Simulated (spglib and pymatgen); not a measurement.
An unreduced description of a crystal follows.

```yaml
crystal:
  lattice:
    - [-4.36094, -2.51779, 8.33390]
    - [4.36094, 7.55337, 0.00000]
    - [-4.36094, 2.51779, 4.16695]
  atoms:
    - { symbol: C, position: [0.36408, 0.23842, 0.23063] }
    - { symbol: C, position: [0.86408, 0.23842, 0.23063] }
    - { symbol: C, position: [0.36408, 0.73842, 0.23063] }
    - { symbol: Ce, position: [0.54812, 0.08044, 0.88861] }
    - { symbol: Ce, position: [0.18004, 0.39640, 0.57265] }
    - { symbol: Fe, position: [0.36408, 0.23842, 0.73063] }
    - { symbol: Fe, position: [0.05981, 0.59138, 0.37767] }
    - { symbol: Fe, position: [0.17855, 0.39565, 0.06320] }
    - { symbol: Fe, position: [0.05440, 0.83358, 0.13547] }
    - { symbol: Fe, position: [0.58017, 0.45451, 0.79845] }
    - { symbol: Fe, position: [0.05981, 0.08118, 0.37767] }
    - { symbol: Fe, position: [0.86408, 0.73842, 0.73063] }
    - { symbol: Fe, position: [0.58017, 0.73842, 0.79845] }
    - { symbol: Fe, position: [0.14799, 0.73842, 0.66281] }
    - { symbol: Fe, position: [0.54961, 0.08118, 0.39806] }
    - { symbol: Fe, position: [0.66836, 0.88546, 0.08359] }
    - { symbol: Fe, position: [0.66836, 0.39565, 0.08359] }
    - { symbol: Fe, position: [0.36408, 0.73842, 0.73063] }
    - { symbol: Fe, position: [0.67376, 0.64326, 0.32579] }
    - { symbol: Fe, position: [0.86408, 0.02233, 0.23063] }
    - { symbol: Fe, position: [0.86408, 0.45451, 0.23063] }
    - { symbol: Fe, position: [0.14799, 0.02233, 0.66281] }
```

**Question.** Find the space group, the conventional cell and the occupied Wyckoff positions.

**Answer.** Trigonal, point group -3m, Pearson symbol hR22; the primitive cell holds 22 atoms. Sites, in one of the equivalent choices of origin:

Space group R-3m, hexagonal axes (No. 166); a = b = 8.722 Å, c = 12.501 Å, α = β = 90.00°, γ = 120.00°

```tsv
atom	site	symmetry	x	y	z
Ce	6c	3m	0.0000	0.0000	0.3420
Fe	9d	.2/m	0.5000	0.5000	0.5000
Fe	18f	.2	0.0000	0.2839	0.0000
Fe	18h	.m	0.5034	0.0068	0.1538
Fe	6c	3m	0.0000	0.0000	0.0952
C	9e	.2/m	0.0000	0.5000	0.0000
```

Structure: Materials Project mp-1191404, relaxed with DFT. By spglib and pymatgen, symprec 0.01 Å.
